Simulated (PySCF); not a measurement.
Gas-phase reaction: GeHF3 + H2 + 2 Cl = GeCl2 + 3 HF

Method: PySCF energies plus ideal-gas RRHO corrections (1 bar). † marks an energy on the PBE0/def2-TZVP geometry and frequencies. Open shells (unrestricted): Cl (multiplicity 2); the rest are closed-shell singlets. Spin-orbit splitting is ignored; it lowers the true energy and changes the entropy of Cl. B3LYP is the form with VWN-RPA correlation. Ge: all electrons, no relativistic terms. GeHF3: computed as isolated molecules; such fragments, hydroxides, amides, oligomers or adducts are transient or little studied in the gas.

B3LYP/def2-TZVP† gives ΔH°(298 K) = -305 kJ.

**Question.** What do PBE0/def2-SVP†, PBE/def2-TZVP†, PBE0/def2-QZVP† give?

**Answer.** PBE0/def2-SVP†: -291 kJ; PBE/def2-TZVP†: -348 kJ; PBE0/def2-QZVP†: -341 kJ. For scale, ΔH°(298 K) is -305 kJ at this level, -318 kJ at ωB97M-V/def2-TZVP†, and runs from -399 to -61 kJ over the 20 levels computed.
